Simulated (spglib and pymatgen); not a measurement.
```yaml
crystal:
  lattice:
    - [8.65659, -1.67683, 0.00000]
    - [8.65659, 1.67683, 0.00000]
    - [-1.96552, 0.00000, 8.56156]
  atoms:
    - { symbol: V, position: [0.85370, 0.85370, 0.51317] }
    - { symbol: V, position: [0.14630, 0.14630, 0.48683] }
    - { symbol: V, position: [0.50000, 0.50000, 0.50000] }
    - { symbol: Cr, position: [0.79547, 0.79547, 0.16902] }
    - { symbol: Cr, position: [0.20453, 0.20453, 0.83098] }
    - { symbol: Tl, position: [0.00000, 0.00000, 0.00000] }
    - { symbol: S, position: [0.92845, 0.92845, 0.32952] }
    - { symbol: S, position: [0.07155, 0.07155, 0.67048] }
    - { symbol: S, position: [0.66991, 0.66991, 0.99167] }
    - { symbol: S, position: [0.33009, 0.33009, 0.00833] }
    - { symbol: S, position: [0.73799, 0.73799, 0.64858] }
    - { symbol: S, position: [0.26201, 0.26201, 0.35142] }
    - { symbol: S, position: [0.58586, 0.58586, 0.31843] }
    - { symbol: S, position: [0.41414, 0.41414, 0.68157] }
```

**Question.** Give the reciprocal lattice vectors (with 2π) and the volume of the Brillouin zone.

**Answer.** rows in 1/Å:
```
 0.3629  -1.8735   0.0833
 0.3629   1.8735   0.0833
 0.0000   0.0000   0.7339
```

Zone volume 0.9980 Å⁻³.

**Question.** Reduce the Γ-centred 8×8×4 Monkhorst–Pack mesh by symmetry and time reversal: how many points are left?

**Answer.** 78 of 256.

Coordinates from mp-554140 of the Materials Project (computed, not measured). (spglib and pymatgen; tolerance 0.01 Å.)
